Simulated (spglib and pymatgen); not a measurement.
Space group P4/mmm (No. 123); a = 4.0274 Å, b = 4.0274 Å, c = 3.8616 Å, α = 90.00°, β = 90.00°, γ = 90.00°

```
atom  site  symmetry       x       y       z
----  ----  --------  ------  ------  ------
Ca      1b     4/mmm  0.0000  0.0000  0.5000
Mg      1c     4/mmm  0.5000  0.5000  0.0000
```

Q: Decompose the zone-centre vibrations into irreducible representations and say which are IR or Raman active.

A: Point group 4/mmm, 2 atoms in the primitive cell, 6 modes. Γ = 2A2u + 2Eu. Acoustic: A2u + Eu. IR active: A2u + Eu. Raman active: none. Silent: none. (Labels as in phonopy's character tables, standard setting.)

The structure is the DFT-relaxed one (GGA, GGA+U or r2SCAN) of Materials Project entry mp-1094998. Worked out with spglib and pymatgen to 0.01 Å.
